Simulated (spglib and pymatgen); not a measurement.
Simulated powder pattern, Cu Kα1, λ = 1.54056 Å (kinematic, ideal powder, no thermal factors, no anomalous dispersion; the 14 strongest lines at most, above 1 %, up to 2θ = 90°):

| 2θ (°) | I/Imax (%) |
|---|---|
| 22.57 | 10 |
| 28.10 | 12 |
| 28.80 | 11 |
| 30.62 | 21 |
| 34.98 | 100 |
| 35.57 | 34 |
| 41.53 | 50 |
| 51.33 | 9.2 |
| 53.59 | 16 |
| 55.80 | 19 |
| 58.08 | 8.9 |
| 60.18 | 16 |
| 69.99 | 14 |
| 71.55 | 24 |

Q: Which structure gives this pattern?
(A) Tb2NiSb4, P-4m2 (No. 115), a = b = 4.3150 Å, c = 9.3888 Å, α = β = γ = 90.00°
(B) Ho5SbAu2, I4/mcm (No. 140), a = b = 8.0856 Å, c = 12.9297 Å, α = β = γ = 90.00°
(C) HoNiSb2, P4/nmm, origin choice 1 (No. 129), a = b = 4.3453 Å, c = 9.2911 Å, α = β = γ = 90.00°
(D) HoSbRh, Pnma (No. 62), a = 7.1166 Å, b = 4.5375 Å, c = 7.7719 Å, α = β = γ = 90.00°

A: C, HoNiSb2, P4/nmm, origin choice 1 (No. 129), a = b = 4.3453 Å, c = 9.2911 Å, α = β = γ = 90.00°

Other candidates: Tb2NiSb4, DFT-relaxed, Materials Project mp-1217712; Ho5SbAu2, DFT-relaxed, Materials Project mp-1181047; HoSbRh, DFT-relaxed, Materials Project mp-1212118.

Structure: Materials Project mp-1092222, relaxed with DFT. Worked out with spglib and pymatgen to 0.01 Å.
